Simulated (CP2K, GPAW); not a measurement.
A GPAW input for a self-consistent single point of NbP2 (P1, 6 atoms in the cell) (DFT LDA (Perdew-Wang 92), plane waves, GPAW PAW datasets LDA (gpaw-data 1.0.1)):

```python
from ase import Atoms
from ase.units import GPa
from gpaw import GPAW

atoms = Atoms(['Nb', 'Nb', 'P', 'P', 'P', 'P'],
              cell=[[4.444000, -1.651865, 0.000000],
                    [4.444000, 1.651865, 0.000000],
                    [-3.682246, 0.000000, 6.622896]],
              scaled_positions=[[0.842958, 0.831704, 0.796990],
                                [0.166774, 0.159315, 0.197064],
                                [0.602759, 0.593336, 0.902279],
                                [0.403820, 0.405929, 0.101884],
                                [0.122767, 0.141742, 0.528288],
                                [0.860922, 0.867974, 0.473495]],
              pbc=True)

calc = GPAW(mode={'name': 'pw', 'ecut': 600},
            xc='LDA',
            kpts={'size': (6, 6, 3), 'gamma': True},
            occupations={'name': 'fermi-dirac', 'width': 0.1},
            nbands=-10,
            convergence={'density': 1e-05},
            symmetry={'symmorphic': False, 'tolerance': 0.0005},
            maxiter=120,
            txt='-')

atoms.calc = calc

energy = atoms.get_potential_energy()
print('Energy (eV):', round(energy, 6))
forces = atoms.get_forces()
print('Forces (eV/Ang):')
print(forces.round(5))
stress = atoms.get_stress()
print('Stress (GPa, Voigt):', (stress / GPa).round(4))
```

Q: Write the same calculation as an input for CP2K.

A: This is the input that was run; spellings and numerical settings could be chosen otherwise.

```
&GLOBAL
  PROJECT calc
  RUN_TYPE ENERGY_FORCE
  PRINT_LEVEL LOW
&END GLOBAL
&FORCE_EVAL
  METHOD Quickstep
  STRESS_TENSOR ANALYTICAL
  &DFT
    BASIS_SET_FILE_NAME BASIS_MOLOPT
    POTENTIAL_FILE_NAME GTH_POTENTIALS
    &QS
      METHOD GPW
      EPS_DEFAULT 1E-10
    &END QS
    &MGRID
      CUTOFF 500
      REL_CUTOFF 50
      NGRIDS 5
    &END MGRID
    &SCF
      SCF_GUESS ATOMIC
      EPS_SCF 1E-6
      MAX_SCF 100
      ADDED_MOS 8
      &DIAGONALIZATION
        ALGORITHM STANDARD
      &END DIAGONALIZATION
      &MIXING
        METHOD BROYDEN_MIXING
        ALPHA 0.3
        NBUFFER 12
        BETA 1.5
      &END MIXING
      &SMEAR ON
        METHOD FERMI_DIRAC
        ELECTRONIC_TEMPERATURE [K] 1160.45
      &END SMEAR
    &END SCF
    &KPOINTS
      SCHEME MONKHORST-PACK 6 6 3
      GAMMA_CENTERED T
    &END KPOINTS
    &XC
      &XC_FUNCTIONAL PADE
      &END XC_FUNCTIONAL
    &END XC
    &PRINT
      &MO
        EIGENVALUES T
        OCCUPATION_NUMBERS T
        NDIGITS 8
        FILENAME mo
        &EACH
          QS_SCF 0
        &END EACH
        ADD_LAST NUMERIC
      &END MO
      &MULLIKEN OFF
      &END MULLIKEN
    &END PRINT
  &END DFT
  &SUBSYS
    &CELL
      A 4.74107500 0.00000000 0.00000000
      B 3.59000400 3.09671900 0.00000000
      C -3.45151700 -1.28295200 6.62289600
      PERIODIC XYZ
    &END CELL
    &COORD
      SCALED
      Nb       0.84295800     0.83170400     0.79699000
      Nb       0.16677400     0.15931500     0.19706400
      P        0.60275900     0.59333600     0.90227900
      P        0.40382000     0.40592900     0.10188400
      P        0.12276700     0.14174200     0.52828800
      P        0.86092200     0.86797400     0.47349500
    &END COORD
    &KIND Nb
      BASIS_SET DZVP-MOLOPT-SR-GTH-q13
      POTENTIAL GTH-PADE-q13
    &END KIND
    &KIND P
      BASIS_SET DZVP-MOLOPT-SR-GTH-q5
      POTENTIAL GTH-PADE-q5
    &END KIND
  &END SUBSYS
  &PRINT
    &FORCES ON
    &END FORCES
    &STRESS_TENSOR ON
    &END STRESS_TENSOR
  &END PRINT
&END FORCE_EVAL
```

Basis settings and potentials, where a program has them, do not carry over. This input uses DFT LDA (Pade form), GPW, DZVP-MOLOPT-SR-GTH basis, GTH-PADE potentials (GTH_POTENTIALS). LDA parametrisations can differ slightly between programs.

The starting cell comes from a database of computed structures (which also holds hypothetical and non-ambient phases and stackings), without a prior relaxation at this level. Its atoms were displaced at random from the sites of space group no. 12.
